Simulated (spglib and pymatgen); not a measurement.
```cif
data_HfZn
_chemical_formula_sum 'Hf1 Zn1'
_space_group_name_H-M_alt 'Pm-3m'
_space_group_IT_number 221
_space_group_name_Hall '-P 4 2 3'
_cell_length_a 3.27510
_cell_length_b 3.27510
_cell_length_c 3.27510
_cell_angle_alpha 90.000
_cell_angle_beta 90.000
_cell_angle_gamma 90.000
loop_
_atom_site_label
_atom_site_type_symbol
_atom_site_symmetry_multiplicity
_atom_site_Wyckoff_symbol
_atom_site_fract_x
_atom_site_fract_y
_atom_site_fract_z
_atom_site_occupancy
Hf1 Hf 1 b 0.50000 0.50000 0.50000 1
Zn1 Zn 1 a 0.00000 0.00000 0.00000 1
```

Problem. What layers does a cut along (111) meet, and what is the surface unit cell?

Solution. Surface mesh 4.632 Å × 4.632 Å, angle 120.0°, area 18.58 Å². The stacking repeats (up to a lateral shift) every 1.891 Å. Layers (atoms within 0.1 Å grouped), per mesh:

```
layer  height (Å)  atoms  gap to next (Å)
-----  ----------  -----  ---------------
1            0.00     Zn             0.95
2            0.95     Hf             0.95
```

Coordinates from mp-1014219 of the Materials Project (computed, not measured). (spglib and pymatgen; tolerance 0.01 Å.)
